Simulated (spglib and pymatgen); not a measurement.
Film: Lu3Ge4, Cmcm (No. 63), a = 3.9618 Å, b = 10.4078 Å, c = 13.9918 Å, α = β = γ = 90.00°.

Substrate: InP, F-43m (No. 216), a = b = c = 5.9039 Å, α = β = γ = 90.00°; face (110).

Q: How well do low-index faces of Lu3Ge4 match InP (110)? Give a small common cell within about 3 % in length and 1 % in angle.

A: Several could match; the one computed here: lattice matching after Zur and McGill, cells up to 250 Å², about 3 % in length and 1 % in angle, strain as put on the film; geometry alone, chemistry at the interface ignored.

```
film face  film meshes  substrate meshes  area (Å²)  side 1 (Å)  side 2 (Å)  angle (°)  strain 1 (%)  strain 2 (%)
---------  -----------  ----------------  ---------  ----------  ----------  ---------  ------------  ------------
(100)             none                 –          –           –           –          –             –             –
(010)             none                 –          –           –           –          –             –             –
(001)               12                10      246.5       11.81       20.87       90.0          -0.7          +0.3
(110)             none                 –          –           –           –          –             –             –
```

InP: Coordinates from mp-20351 of the Materials Project (computed, not measured).

Structure: Materials Project mp-1104514, relaxed with DFT. (spglib and pymatgen; tolerance 0.01 Å.)
